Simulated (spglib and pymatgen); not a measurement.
Simulated powder pattern, Co Kα, λ = 1.79026 Å (kinematic, ideal powder, no thermal factors, no anomalous dispersion; the 14 strongest lines at most, above 1 %, up to 2θ = 90°):

```tsv
2θ (°)	I/Imax (%)
22.21	22
22.86	23
30.12	23
33.40	100
34.18	47
39.28	44
39.76	21
40.62	52
51.00	14
62.69	13
64.12	22
69.22	12
75.71	14
75.88	13
```

Problem. Which structure gives this pattern?
(A) NaFe(GeO3)2, C2/c (No. 15), a = 10.1955 Å, b = 9.0345 Å, c = 5.5943 Å, α = γ = 90.00°, β = 107.81°
(B) Na3Fe(PO4)2, C2/c (No. 15), a = 9.2022 Å, b = 5.0879 Å, c = 14.0740 Å, α = γ = 90.00°, β = 92.02°
(C) NaYGeO4, Pnma (No. 62), a = 11.5320 Å, b = 6.5265 Å, c = 5.3350 Å, α = β = γ = 90.00°
(D) NaFe(WO4)2, P2/c (No. 13), a = 10.0260 Å, b = 5.8297 Å, c = 5.0778 Å, α = γ = 90.00°, β = 90.92°

Solution. A, NaFe(GeO3)2, C2/c (No. 15), a = 10.1955 Å, b = 9.0345 Å, c = 5.5943 Å, α = γ = 90.00°, β = 107.81°

Other candidates: NaYGeO4, DFT-relaxed, Materials Project mp-17394; NaFe(WO4)2, DFT-relaxed, Materials Project mp-22076; Na3Fe(PO4)2, DFT-relaxed, Materials Project mp-19028.

Structure: Materials Project mp-22614, relaxed with DFT. Analysis: spglib and pymatgen, 0.01 Å.
